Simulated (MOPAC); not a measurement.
Input file for MOPAC: AM1 on C2H6BBr (SMILES CCBBr), a point of a torsion scan.

```
AM1 1SCF PRECISE CHARGE=0 THREADS=1
C2H6BBr

C     -0.87499760 1     0.75211552 1    -0.09765029 1
C     -0.20956682 1    -0.63234291 1    -0.19060863 1
B      1.31905535 1    -0.58691010 1     0.19509024 1
Br     2.63330671 1    -1.09998886 1    -1.01929429 1
H     -0.76174971 1     1.16664248 1     0.90166291 1
H     -1.93620430 1     0.67841596 1    -0.32337373 1
H     -0.42235084 1     1.44171298 1    -0.80714631 1
H     -0.38360687 1    -1.03042030 1    -1.19411373 1
H     -0.73782013 1    -1.29496643 1     0.50425172 1
H      1.66852862 1    -0.20364810 1     1.24715640 1
```

Output:

```
*******************************************************************************
 **                                                                           **
 **                              MOPAC v23.2.5                                **
 **                                                                           **
 *******************************************************************************
 ** MOPAC's Digital Object Identifier: https://doi.org/10.5281/zenodo.6511958 **
 **                                                                           **
 ** Please cite the open-source release paper for use of this MOPAC version:  **
 ** J. E. Moussa and J. J. P. Stewart (2026)                                  **
 ** MOPAC: An open-source semiempirical molecular orbital program             **
 ** J. Open Source Softw., 11(119), 8025, https://doi.org/10.21105/joss.08025 **
 *******************************************************************************

                              AM1 CALCULATION RESULTS

 *******************************************************************************
 *  AM1        - The AM1 Hamiltonian to be used
 *
 *
 *
 *                 CHARGE ON SYSTEM = 0
 *
 *
 *
 *  PRECISE    - TIGHTER CRITERIA TO BE USED
 *  1SCF       - DO 1 SCF AND THEN STOP
 *  THREADS=1  - MULTI-THREADING NOT USED
 *  T=         - A TIME OF 172800.0 SECONDS REQUESTED
 *  DUMP=N     - RESTART FILE WRITTEN EVERY 7200.0 SECONDS REQUESTED
 *******************************************************************************
AM1 1SCF PRECISE CHARGE=0 THREADS=1
 C2H6BBr

   ATOM   CHEMICAL          X               Y               Z
  NUMBER   SYMBOL      (ANGSTROMS)     (ANGSTROMS)     (ANGSTROMS)

     1       C         -0.87499760  *   0.75211552  *  -0.09765029  *
     2       C         -0.20956682  *  -0.63234291  *  -0.19060863  *
     3       B          1.31905535  *  -0.58691010  *   0.19509024  *
     4      Br          2.63330671  *  -1.09998886  *  -1.01929429  *
     5       H         -0.76174971  *   1.16664248  *   0.90166291  *
     6       H         -1.93620430  *   0.67841596  *  -0.32337373  *
     7       H         -0.42235084  *   1.44171298  *  -0.80714631  *
     8       H         -0.38360687  *  -1.03042030  *  -1.19411373  *
     9       H         -0.73782013  *  -1.29496643  *   0.50425172  *
    10       H          1.66852862  *  -0.20364810  *   1.24715640  *



          CARTESIAN COORDINATES

    NO.       ATOM           X           Y           Z

     1         C         -0.8750      0.7521     -0.0977
     2         C         -0.2096     -0.6323     -0.1906
     3         B          1.3191     -0.5869      0.1951
     4        Br          2.6333     -1.1000     -1.0193
     5         H         -0.7617      1.1666      0.9017
     6         H         -1.9362      0.6784     -0.3234
     7         H         -0.4224      1.4417     -0.8071
     8         H         -0.3836     -1.0304     -1.1941
     9         H         -0.7378     -1.2950      0.5043
    10         H          1.6685     -0.2036      1.2472

  H: (AM1): M.J.S. DEWAR ET AL, J. AM. CHEM. SOC. 107 3902-3909 (1985)
  B: (AM1): M.J.S. DEWAR ET AL, ORGANOMETALLICS, 7, 513-521 (1988)
  C: (AM1): M.J.S. DEWAR ET AL, J. AM. CHEM. SOC. 107 3902-3909 (1985)
 Br: (AM1): M.J.S. DEWAR AND E. G. ZOEBISCH, THEOCHEM, 180, 1 (1988).

           Empirical Formula: C2 H6 B Br  =    10 atoms



      MOLECULAR POINT GROUP   :   C1


      RHF CALCULATION, NO. OF DOUBLY OCCUPIED LEVELS = 12


 -------------------------------------------------------------------------------
 AM1 1SCF PRECISE CHARGE=0 THREADS=1
 C2H6BBr



     1SCF WAS SPECIFIED, SO BFGS WAS NOT USED
     SCF FIELD WAS ACHIEVED


                              AM1 CALCULATION
                                                       MOPAC v23.2.5 Linux




          FINAL HEAT OF FORMATION =        -20.78356 KCAL/MOL =     -86.95842 KJ/MOL


          COSMO AREA              =        121.90 SQUARE ANGSTROMS
          COSMO VOLUME            =        108.86 CUBIC ANGSTROMS

          IONIZATION POTENTIAL    =         10.548333 EV
          HOMO LUMO ENERGIES (EV) =        -10.548  0.738
          NO. OF FILLED LEVELS    =         12
          MOLECULAR WEIGHT        =        120.7834         POINT GROUP:  C1

          MOLECULAR DIMENSIONS (Angstroms)

            Atom       Atom       Distance
            H     6   Br     4     4.95252
            H     8    H    10     3.04686
            H     7    H     9     3.00641


          SCF CALCULATIONS        =          1





   ATOM   CHEMICAL          X               Y               Z
  NUMBER   SYMBOL      (ANGSTROMS)     (ANGSTROMS)     (ANGSTROMS)

     1       C         -0.87499760  *   0.75211552  *  -0.09765029  *
     2       C         -0.20956682  *  -0.63234291  *  -0.19060863  *
     3       B          1.31905535  *  -0.58691010  *   0.19509024  *
     4      Br          2.63330671  *  -1.09998886  *  -1.01929429  *
     5       H         -0.76174971  *   1.16664248  *   0.90166291  *
     6       H         -1.93620430  *   0.67841596  *  -0.32337373  *
     7       H         -0.42235084  *   1.44171298  *  -0.80714631  *
     8       H         -0.38360687  *  -1.03042030  *  -1.19411373  *
     9       H         -0.73782013  *  -1.29496643  *   0.50425172  *
    10       H          1.66852862  *  -0.20364810  *   1.24715640  *

                             CARTESIAN COORDINATES

   1    C       -0.874997600     0.752115520    -0.097650290
   2    C       -0.209566820    -0.632342910    -0.190608630
   3    B        1.319055350    -0.586910100     0.195090240
   4   Br        2.633306710    -1.099988860    -1.019294290
   5    H       -0.761749710     1.166642480     0.901662910
   6    H       -1.936204300     0.678415960    -0.323373730
   7    H       -0.422350840     1.441712980    -0.807146310
   8    H       -0.383606870    -1.030420300    -1.194113730
   9    H       -0.737820130    -1.294966430     0.504251720
  10    H        1.668528620    -0.203648100     1.247156400


           Empirical Formula: C2 H6 B Br  =    10 atoms



      MOLECULAR POINT GROUP   :   C1


                  EIGENVALUES
 -34.07659 -31.54254 -25.01511 -20.02839 -15.61084 -14.70651 -13.64193 -12.85030
 -12.21422 -11.74390 -11.50820 -10.54833   0.73836   0.90083   3.70665   4.10705
   4.17188   4.41035   4.80027   4.88368   4.98234   5.32497


              NET ATOMIC CHARGES AND DIPOLE CONTRIBUTIONS

  ATOM NO.   TYPE          CHARGE      No. of ELECS.   s-Pop       p-Pop
    1          C          -0.192417        4.1924     1.21381     2.97861
    2          C          -0.288827        4.2888     1.23895     3.04988
    3          B           0.188085        2.8119     1.24836     1.56355
    4         Br          -0.104492        7.1045     1.95856     5.14593
    5          H           0.073508        0.9265     0.92649
    6          H           0.078108        0.9219     0.92189
    7          H           0.072518        0.9275     0.92748
    8          H           0.092789        0.9072     0.90721
    9          H           0.099156        0.9008     0.90084
   10          H          -0.018428        1.0184     1.01843
 DIPOLE           X         Y         Z       TOTAL
 POINT-CHG.    -0.843     0.315     0.556     1.058
 HYBRID        -0.613     0.065     0.249     0.665
 SUM           -1.456     0.380     0.805     1.707


          ATOMIC ORBITAL ELECTRON POPULATIONS

     Atom    s        px        py        pz
    1  C   1.21381   1.00348   0.95398   1.02115
    2  C   1.23895   1.02919   0.98592   1.03476
    3  B   1.24836   0.69397   0.21680   0.65278
    4 Br   1.95856   1.61481   1.85280   1.67832
    5  H   0.92649
    6  H   0.92189
    7  H   0.92748
    8  H   0.90721
    9  H   0.90084
   10  H   1.01843

 **********************
 *                    *
 * JOB ENDED NORMALLY *
 *                    *
 **********************




 == MOPAC DONE ==
```

The run finished.

Cost: around 0.020 core-seconds (rough).
